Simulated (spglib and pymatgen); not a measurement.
MgGa5 in P-62m

Space group P-62m (No. 189); a = 5.0978 Å, b = 5.0978 Å, c = 4.8619 Å, α = 90.00°, β = 90.00°, γ = 120.00°

```
atom  site  symmetry       x       y       z
----  ----  --------  ------  ------  ------
Mg      1b      -62m  0.0000  0.0000  0.5000
Ga      3f       m2m  0.0000  0.6583  0.0000
Ga      2d      -6..  0.3333  0.6667  0.5000
```

The cell is strained by -2 % along [001]; perpendicular directions and fractional coordinates are kept.

**Question.** What space group results, and how do the sites split?

**Answer.** Hexagonal, point group -6m2 (order 12, from 12), Pearson symbol hP6. (No energy is implied.) Sites in one of the equivalent settings:

Space group P-62m (No. 189); a = b = 5.098 Å, c = 4.765 Å, α = β = 90.00°, γ = 120.00°

```json
[
 {"atom": "Mg", "site": "1b", "symmetry": "-62m", "x": "0.0000", "y": "0.0000", "z": "0.5000"},
 {"atom": "Ga", "site": "3f", "symmetry": "m2m", "x": "0.0000", "y": "0.6583", "z": "0.0000"},
 {"atom": "Ga", "site": "2d", "symmetry": "-6..", "x": "0.3333", "y": "0.6667", "z": "0.5000"}
]
```

Coordinates from mp-1094651 of the Materials Project (computed, not measured). Worked out with spglib and pymatgen to 0.01 Å.
